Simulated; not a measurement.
The Si1–Si2 bond of H4Si2 (SMILES [SiH2]=[SiH2]) is stretched (multiplicity 1, the rest rigid).
Geometry at rest (charge 0, multiplicity 1):
```xyz
6

Si    -1.0632    -0.0337     0.1832
Si     1.0632     0.0337    -0.1832
H     -1.8786     1.1724    -0.0738
H     -1.8023    -1.2861    -0.0831
H      1.8786    -1.1724     0.0738
H      1.8023     1.2861     0.0831
```

Frozen-core correlation.

The values were computed with an electronic-structure code (Gaussian orbitals). Each number belongs to the level named beside it.

Energies above the point at 2.159 Å (the B3LYP-D3(BJ) bond length), FIC-MRCISD+Q on CASSCF(4,4)/cc-pV(T+d)Z (kcal/mol): 14.63 at 1.943 Å; 5.57 at 2.375 Å; 74.89 at 6.908 Å.

Take the last value as the depth D of a Morse curve D(1 − e^(−a(R − R₀)))², fit a and R₀ to the two near points, and test it at 2.915 and 3.778 Å.


With D = 74.9, both near points (counted from the curve's value at 2.159 Å) are met by a = 1.59 Å⁻¹ and R₀ = 2.173 Å, so k = 2Da² = 379 kcal/(mol Å²). The curve then gives 35.8 and 63.6 kcal/mol; the level itself gives 42.6 and 75.6, so Morse is off by -6.8 and -11.9.

The program is a quantum-chemistry and plane-wave code.
